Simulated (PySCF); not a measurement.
Precursor series Zr Cl-OH. Isolated molecules, 0 K electronic values unless said otherwise. One relaxed conformer stands for each flexible species; it need not be the lowest. In the def2 sets, heavy atoms carry core potentials. All members: neutral, multiplicity 1. Level: B3LYP-D3(BJ)/def2-TZVP // PBE-D3(BJ)/def2-SVP (PySCF), beside PBE-D3(BJ)/def2-TZVP // PBE-D3(BJ)/def2-SVP (PySCF) at the same geometries. B3LYP has the VWN-RPA correlation part, as in Gaussian. 

| species | HOMO–LUMO gap, PBE (eV) | HOMO–LUMO gap, B3LYP-D3(BJ) (eV) |
|---|---|---|
| [Zr(Cl)4] | 4.79 | 6.46 |
| [Zr(Cl)3(OH)] | 5.06 | 6.74 |
| [Zr(Cl)2(OH)2] | 5.35 | 7.06 |
| [Zr(Cl)(OH)3] | 5.99 | 7.73 |
| [Zr(OH)4] | 6.13 | withheld |

### Question
Fit y = a + b·x, y being the HOMO–LUMO gap at the first level, to the 4 complete rows by least squares, with x = the PBE value in eV. Give a, b and the rms residual, and predict the withheld value.

### Answer
Means of the 4 rows: x̄ = 5.2975, ȳ = 6.9975 eV. Σ(x − x̄)² = 0.79628 and Σ(x − x̄)(y − ȳ) = 0.84448, so b = 1.061 and a = ȳ − b·x̄ = 1.377 eV. The rms residual is 0.005 eV. At x = 6.13 the line gives 7.88 eV, outside the range of the fitted rows. The run for [Zr(OH)4] gave 7.89 eV, so the line is off by 0.01 eV, within twice the rms residual.

Codes: PySCF.
